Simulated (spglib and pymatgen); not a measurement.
Here is the system:

```cif
data_Ce3P6Pd20
_chemical_formula_sum 'Ce3 P6 Pd20'
_space_group_name_H-M_alt 'P 1'
_space_group_IT_number 1
_cell_length_a 8.70031
_cell_length_b 8.70031
_cell_length_c 8.70031
_cell_angle_alpha 60.000
_cell_angle_beta 60.000
_cell_angle_gamma 60.000
loop_
_space_group_symop_operation_xyz
  'x, y, z'
loop_
_atom_site_label
_atom_site_type_symbol
_atom_site_fract_x
_atom_site_fract_y
_atom_site_fract_z
_atom_site_occupancy
Ce1 Ce 0.25000 0.25000 0.25000 1
Ce2 Ce 0.75000 0.75000 0.75000 1
Ce3 Ce 0.00000 0.00000 0.00000 1
P1 P 0.73671 0.26329 0.26329 1
P2 P 0.26329 0.73671 0.73671 1
P3 P 0.26329 0.73671 0.26329 1
P4 P 0.73671 0.26329 0.73671 1
P5 P 0.26329 0.26329 0.73671 1
P6 P 0.73671 0.73671 0.26329 1
Pd1 Pd 0.38584 0.38584 0.38584 1
Pd2 Pd 0.61416 0.61416 0.61416 1
Pd3 Pd 0.15752 0.61416 0.61416 1
Pd4 Pd 0.84248 0.38584 0.38584 1
Pd5 Pd 0.38584 0.38584 0.84248 1
Pd6 Pd 0.61416 0.61416 0.15752 1
Pd7 Pd 0.61416 0.15752 0.61416 1
Pd8 Pd 0.38584 0.84248 0.38584 1
Pd9 Pd 0.34608 0.00000 0.00000 1
Pd10 Pd 0.65392 0.00000 0.00000 1
Pd11 Pd 0.34608 0.00000 0.65392 1
Pd12 Pd 0.65392 0.00000 0.34608 1
Pd13 Pd 0.00000 0.34608 0.65392 1
Pd14 Pd 0.00000 0.65392 0.34608 1
Pd15 Pd 0.00000 0.34608 0.00000 1
Pd16 Pd 0.00000 0.65392 0.00000 1
Pd17 Pd 0.65392 0.34608 0.00000 1
Pd18 Pd 0.34608 0.65392 0.00000 1
Pd19 Pd 0.00000 0.00000 0.34608 1
Pd20 Pd 0.00000 0.00000 0.65392 1
```

Reduce this cell to its standard setting and name the space group.

Cubic, point group m-3m, Pearson symbol cF116; the primitive cell holds 29 atoms. Sites, in one of the equivalent choices of origin:

Space group Fm-3m (No. 225); a = 12.3041 Å, b = 12.3041 Å, c = 12.3041 Å, α = 90.00°, β = 90.00°, γ = 90.00°

| atom | site | symmetry | x | y | z |
|---|---|---|---|---|---|
| Ce | 8c | -43m | 0.2500 | 0.2500 | 0.2500 |
| Ce | 4a | m-3m | 0.0000 | 0.0000 | 0.0000 |
| P | 24e | 4m.m | 0.0000 | 0.0000 | 0.2633 |
| Pd | 32f | .3m | 0.3858 | 0.3858 | 0.3858 |
| Pd | 48h | m.m2 | 0.0000 | 0.1730 | 0.1730 |

Structure: Materials Project mp-1214002, relaxed with DFT. Worked out with spglib and pymatgen to 0.01 Å.
